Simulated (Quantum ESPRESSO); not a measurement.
# Al2Se2, 1 layer: a series in biaxial strain, part 2 of 8

Aim: how the results for Al2Se2, 1 layer change with biaxial strain.

Quantum ESPRESSO 7.5; plane-wave DFT, PBE, GBRV ultrasoft pseudopotentials.

So far. Step 2 (Relaxing cell and ions of the reference):  The last row is no step: it is a fresh SCF in the final cell with a new plane-wave basis, +0 meV from the row before.

**3. Relaxing the ions, -4 %**

m0.relax.in reads:

```
&control
  prefix = 'm0.relax'
  outdir = './out'
  pseudo_dir = './pseudo'
  nstep = 40
  forc_conv_thr = 0.0003
  calculation = 'relax'
  tstress = .true.
/
&system
  ibrav = 0
  nat = 4
  ntyp = 2
  ecutwfc = 50
  ecutrho = 250
  occupations = 'smearing'
  smearing = 'fd'
  degauss = 0.002
/
&electrons
  conv_thr = 1e-09
  mixing_beta = 0.4
  electron_maxstep = 120
  mixing_mode = 'plain'
/
&ions
/
ATOMIC_SPECIES
  Se  78.9710  se_pbe_v1.uspp.F.UPF
  Al  26.9815  al_pbe_v1.uspp.F.UPF
CELL_PARAMETERS angstrom
  3.62453193120000 0.00000000000000 0.00000000000000
  -1.81226596512000 3.13893672864000 0.00000000000000
  0.00000000000000 0.00000000000000 19.54041475200000
ATOMIC_POSITIONS crystal
  Se  0.333333333300 0.666666666700 0.374237673200
  Al  0.000000000000 0.000000000000 0.433912124600
  Al  0.000000000000 0.000000000000 0.566087875400
  Se  0.333333333300 0.666666666700 0.625762326800
K_POINTS automatic
  12 12 1 0 0 0
```

On the command line:

```sh
OMP_NUM_THREADS=1 mpirun -n 4 pw.x -nk 4 -in m0.relax.in > m0.relax.out
```

What it wrote:

```text
[banner, memory and clock lines left out]
Program PWSCF v.7.5 starts
[citation notice left out]

[...]
Message from routine setup:
[...]
bravais-lattice index     =            0
     lattice parameter (alat)  =       6.8494  a.u.
     unit-cell volume          =    1500.2543 (a.u.)^3
     number of atoms/cell      =            4
     number of atomic types    =            2
     number of electrons       =        18.00
     number of Kohn-Sham states=           13
     kinetic-energy cutoff     =      50.0000  Ry
     charge density cutoff     =     250.0000  Ry
     scf convergence threshold =      1.0E-09
     mixing beta               =       0.4000
     number of iterations used =            8  plain     mixing
     energy convergence thresh.=      1.0E-04
     force convergence thresh. =      3.0E-04
     Exchange-correlation= SLA  PW   PBE  PBE
                           (   1   4   3   4   0   0   0)
     nstep                     =           40

[...]
PseudoPot. # 1 for Se read from file:
     ./pseudo/se_pbe_v1.uspp.F.UPF
     Pseudo is Ultrasoft + core correction, Zval =  6.0
     Generated by new atomic code, or converted to UPF format
     Using radial grid of  877 points,  6 beta functions with:
                l(1) =   0
                l(2) =   0
                l(3) =   1
                l(4) =   1
                l(5) =   2
                l(6) =   2
     Q(r) pseudized with  8 coefficients,  rinner =    1.300   1.300   1.300
                                                       1.300   1.300

     PseudoPot. # 2 for Al read from file:
     ./pseudo/al_pbe_v1.uspp.F.UPF
     Pseudo is Ultrasoft + core correction, Zval =  3.0
     Generated by new atomic code, or converted to UPF format
     Using radial grid of  893 points,  3 beta functions with:
                l(1) =   0
                l(2) =   1
                l(3) =   2
     Q(r) pseudized with  8 coefficients,  rinner =    0.900   0.900   0.900
                                                       0.900   0.900

     atomic species   valence    mass     pseudopotential
     Se                6.00    78.97100     Se( 1.00)
     Al                3.00    26.98150     Al( 1.00)

     12 Sym. Ops. (no inversion) found

[...]
number of k points=    19  Fermi-Dirac smearing, width (Ry)=  0.0020
[...]
Dense  grid:   100133 G-vectors     FFT dimensions: (  36,  36, 192)

     Smooth grid:    71795 G-vectors     FFT dimensions: (  32,  32, 180)

     Initial potential from superposition of free atoms

     starting charge      17.9949, renormalised to      18.0000

     negative rho (up, down):  9.704E-05 0.000E+00
     Starting wfcs are   16 randomized atomic wfcs

     per-process dynamical memory:    71.4 Mb

     Self-consistent Calculation

     iteration #  1     ecut=    50.00 Ry     beta= 0.40
     Davidson diagonalization with overlap
     ethr =  1.00E-02,  avg # of iterations =  3.0

     Threshold (ethr) on eigenvalues was too large:
     Diagonalizing with lowered threshold

     Davidson diagonalization with overlap
     ethr =  5.09E-04,  avg # of iterations =  1.5

     negative rho (up, down):  4.616E-05 0.000E+00

     total energy              =    -100.81508826 Ry
     estimated scf accuracy    <       0.09558217 Ry

     iteration #  2     ecut=    50.00 Ry     beta= 0.40
[...]
negative rho (up, down):  8.190E-05 0.000E+00

[...]
total energy              =    -100.81693285 Ry
     estimated scf accuracy    <       0.02045809 Ry

     iteration #  3     ecut=    50.00 Ry     beta= 0.40
[...]
negative rho (up, down):  1.094E-04 0.000E+00

[...]
total energy              =    -100.81827820 Ry
     estimated scf accuracy    <       0.00379588 Ry

     iteration #  4     ecut=    50.00 Ry     beta= 0.40
[...]
negative rho (up, down):  1.315E-04 0.000E+00

[...]
total energy              =    -100.81875944 Ry
     estimated scf accuracy    <       0.00082412 Ry

     iteration #  5     ecut=    50.00 Ry     beta= 0.40
[...]
negative rho (up, down):  1.495E-04 0.000E+00

[...]
total energy              =    -100.81883018 Ry
     estimated scf accuracy    <       0.00003938 Ry

     iteration #  6     ecut=    50.00 Ry     beta= 0.40
[...]
negative rho (up, down):  1.558E-04 0.000E+00

[...]
total energy              =    -100.81887757 Ry
     estimated scf accuracy    <       0.00002015 Ry

     iteration #  7     ecut=    50.00 Ry     beta= 0.40
[...]
negative rho (up, down):  1.603E-04 0.000E+00

[...]
total energy              =    -100.81888153 Ry
     estimated scf accuracy    <       0.00000033 Ry

     iteration #  8     ecut=    50.00 Ry     beta= 0.40
[...]
negative rho (up, down):  1.629E-04 0.000E+00

[...]
total energy              =    -100.81888177 Ry
     estimated scf accuracy    <       0.00000004 Ry

     iteration #  9     ecut=    50.00 Ry     beta= 0.40
[...]
negative rho (up, down):  1.645E-04 0.000E+00

[...]
total energy              =    -100.81888180 Ry
     estimated scf accuracy    <          1.9E-09 Ry

     iteration # 10     ecut=    50.00 Ry     beta= 0.40
[...]
negative rho (up, down):  1.669E-04 0.000E+00

[...]
End of self-consistent calculation

          k = 0.0000 0.0000 0.0000 (  9029 PWs)   bands (ev):

   -14.9613 -14.8688  -6.9144  -4.8307  -2.0396  -2.0396  -1.9773  -1.9773
    -1.7442   1.9821   2.6674   4.0515   4.0516

          k = 0.0000 0.0962 0.0000 (  9013 PWs)   bands (ev):

   -14.8968 -14.8061  -6.8466  -4.7785  -2.6180  -2.5221  -2.1582  -2.0891
    -1.6423   2.3994   3.0704   3.6483   3.9736

[...]
the Fermi energy is    -0.3682 ev

!    total energy              =    -100.81888181 Ry
     estimated scf accuracy    <          1.2E-10 Ry
     smearing contrib. (-TS)   =      -0.00000000 Ry
     internal energy E=F+TS    =    -100.81888181 Ry

     The total energy is F=E-TS. E is the sum of the following terms:
     one-electron contribution =    -223.01362195 Ry
     hartree contribution      =     115.82023689 Ry
     xc contribution           =     -68.10027129 Ry
     ewald contribution        =      74.47477455 Ry

     convergence has been achieved in  10 iterations

     negative rho (up, down):  1.669E-04 0.000E+00

     Forces acting on atoms (cartesian axes, Ry/au):

     atom    1 type  1   force =    -0.00000000    0.00000000   -0.02517393
     atom    2 type  2   force =     0.00000000    0.00000000    0.02326179
     atom    3 type  2   force =     0.00000000    0.00000000   -0.02326179
     atom    4 type  1   force =     0.00000000    0.00000000    0.02517393

     Total force =     0.048473     Total SCF correction =     0.000024

     Computing stress (Cartesian axis) and pressure

     negative rho (up, down):  1.669E-04 0.000E+00
          total   stress  (Ry/bohr**3)                   (kbar)     P=       24.01
   0.00020484  -0.00000000   0.00000000           30.13       -0.00        0.00
  -0.00000000   0.00020484   0.00000000           -0.00       30.13        0.00
   0.00000000  -0.00000000   0.00008005            0.00       -0.00       11.78

     BFGS Geometry Optimization
     Energy error            =      2.3E-03 Ry
     Gradient error          =      2.5E-02 Ry/Bohr

     number of scf cycles    =   1
     number of bfgs steps    =   0

     energy             new  =    -100.8188818072 Ry

     new trust radius        =       0.0251739275 bohr
     new conv_thr            =       0.0000000010 Ry

ATOMIC_POSITIONS (crystal)
Se               0.3333333333        0.6666666667        0.3735559339
Al               0.0000000000        0.0000000000        0.4345420810
Al               0.0000000000        0.0000000000        0.5654579190
Se               0.3333333333        0.6666666667        0.6264440661

[...]
NEW-OLD atomic charge density approx. for the potential

     negative rho (up, down):  1.714E-04 0.000E+00

     per-process dynamical memory:   100.8 Mb

[...]
!    total energy              =    -100.82066323 Ry
[...]
Total force =     0.025757     Total SCF correction =     0.000036
[...]
number of bfgs steps    =   1
[...]
energy             new  =    -100.8206632337 Ry
[...]
new trust radius        =       0.0276913203 bohr
[...]
!    total energy              =    -100.82140655 Ry
[...]
Total force =     0.011998     Total SCF correction =     0.000004
[...]
number of bfgs steps    =   2
[...]
energy             new  =    -100.8214065534 Ry
[...]
new trust radius        =       0.0190332768 bohr
[...]
!    total energy              =    -100.82162432 Ry
[...]
Total force =     0.011587     Total SCF correction =     0.000005
[...]
number of bfgs steps    =   3
[...]
energy             new  =    -100.8216243242 Ry
[...]
new trust radius        =       0.0278928412 bohr
[...]
!    total energy              =    -100.82188338 Ry
[...]
Total force =     0.011750     Total SCF correction =     0.000002
[...]
number of bfgs steps    =   4
[...]
energy             new  =    -100.8218833827 Ry
[...]
new trust radius        =       0.0283127740 bohr
[...]
!    total energy              =    -100.82209997 Ry
[...]
Total force =     0.008134     Total SCF correction =     0.000002
[...]
number of bfgs steps    =   5
[...]
energy             new  =    -100.8220999714 Ry
[...]
new trust radius        =       0.0130046050 bohr
[...]
!    total energy              =    -100.82216918 Ry
[...]
Total force =     0.002820     Total SCF correction =     0.000002
[...]
number of bfgs steps    =   6
[...]
energy             new  =    -100.8221691848 Ry
[...]
new trust radius        =       0.0032671949 bohr
[...]
Self-consistent Calculation

     iteration #  1     ecut=    50.00 Ry     beta= 0.40
     Davidson diagonalization with overlap
     ethr =  1.00E-06,  avg # of iterations =  2.0

     Threshold (ethr) on eigenvalues was too large:
     Diagonalizing with lowered threshold

     Davidson diagonalization with overlap
     ethr =  3.84E-09,  avg # of iterations =  3.2

     negative rho (up, down):  1.597E-04 0.000E+00

     total energy              =    -100.82217658 Ry
     estimated scf accuracy    <       0.00000066 Ry

[...]
iteration #  7     ecut=    50.00 Ry     beta= 0.40
[...]
negative rho (up, down):  1.598E-04 0.000E+00

[...]
End of self-consistent calculation

          k = 0.0000 0.0000 0.0000 (  9029 PWs)   bands (ev):

   -14.7822 -14.6999  -7.0015  -4.9087  -1.9297  -1.8056  -1.8056  -1.7503
    -1.7503   1.9224   2.7649   3.8397   4.1399

          k = 0.0000 0.0962 0.0000 (  9013 PWs)   bands (ev):

   -14.7182 -14.6377  -6.9322  -4.8559  -2.4034  -2.2994  -1.9240  -1.8621
    -1.8162   2.2996   3.1691   3.6789   4.0130

[...]
the Fermi energy is    -0.4450 ev

!    total energy              =    -100.82217670 Ry
     estimated scf accuracy    <          7.5E-12 Ry
     smearing contrib. (-TS)   =      -0.00000000 Ry
     internal energy E=F+TS    =    -100.82217670 Ry

     The total energy is F=E-TS. E is the sum of the following terms:
     one-electron contribution =    -216.34028613 Ry
     hartree contribution      =     112.51319242 Ry
     xc contribution           =     -68.03257277 Ry
     ewald contribution        =      71.03748978 Ry

     convergence has been achieved in   7 iterations

     negative rho (up, down):  1.598E-04 0.000E+00

     Forces acting on atoms (cartesian axes, Ry/au):

     atom    1 type  1   force =     0.00000000   -0.00000000    0.00018759
     atom    2 type  2   force =     0.00000000    0.00000000   -0.00015125
     atom    3 type  2   force =     0.00000000    0.00000000    0.00015125
     atom    4 type  1   force =    -0.00000000   -0.00000000   -0.00018759

     Total force =     0.000341     Total SCF correction =     0.000007

     Computing stress (Cartesian axis) and pressure

     negative rho (up, down):  1.598E-04 0.000E+00
          total   stress  (Ry/bohr**3)                   (kbar)     P=       14.43
   0.00014751  -0.00000000   0.00000000           21.70       -0.00        0.00
  -0.00000000   0.00014751  -0.00000000           -0.00       21.70       -0.00
   0.00000000  -0.00000000  -0.00000075            0.00       -0.00       -0.11

     Energy error            =      7.5E-06 Ry
     Gradient error          =      1.9E-04 Ry/Bohr

     bfgs converged in   8 scf cycles and   7 bfgs steps
     (criteria: energy <  1.0E-04 Ry, force <  3.0E-04 Ry/Bohr)

     End of BFGS Geometry Optimization

     Final energy             =    -100.8221766996 Ry

     File ./out/m0.relax.bfgs deleted, as requested
Begin final coordinates

ATOMIC_POSITIONS (crystal)
Se               0.3333333333        0.6666666667        0.3705547429
Al               0.0000000000        0.0000000000        0.4337968633
Al               0.0000000000        0.0000000000        0.5662031367
Se               0.3333333333        0.6666666667        0.6294452571
End final coordinates

[...]
```

The job ended after 1.7 min (4 MPI ranks of Arm Neoverse V1, shared host; peak memory 0.78 GiB; 6.8 min of CPU time).

Relaxation path:

```
step  energy less that of the first step (eV)  largest force (eV/Å)
   1                                   0.0000                0.6472
   2                                  -0.0242                0.4118
   3                                  -0.0344                0.2008
   4                                  -0.0373                0.1836
   5                                  -0.0408                0.2135
   6                                  -0.0438                0.1414
   7                                  -0.0447                0.0441
   8                                  -0.0448                0.0048
```

The atoms that moved most (Å):

```
atom     dx     dy      dz  length
 Se4  0.000  0.000   0.072   0.072
 Se1  0.000  0.000  -0.072   0.072
```

Final coordinates:

```xyz
4
Lattice="3.6245 0.0000 0.0000 -1.8123 3.1389 0.0000 0.0000 0.0000 19.5404" Properties=species:S:1:pos:R:3
Se    0.0000    2.0926    7.2408
Al    0.0000    0.0000    8.4766
Al    0.0000    0.0000   11.0638
Se    0.0000    2.0926   12.2996
```

The relaxation lowers the energy by 11 meV an atom.

This step gave:

```
free energy  : -1371.7556 eV
Fermi energy : -0.445 eV
```

(Part 2 of 8 ends here.)

[Logs are printed without paths, hosts, clocks, repeated set-up lines and the standing remarks that a program may print on its own settings, such as how far it seeks lower states.]

[Hosts, paths, dates, database ids (printed as entryN), source tags and the programs' standing remarks are cut or masked in the printed files.]

[Maps of the electrostatic potential energy from the unnamed code leave out the sawtooth potential of an applied field or a dipole correction, so their vacuum need not be flat; planar profiles and work functions include it.]
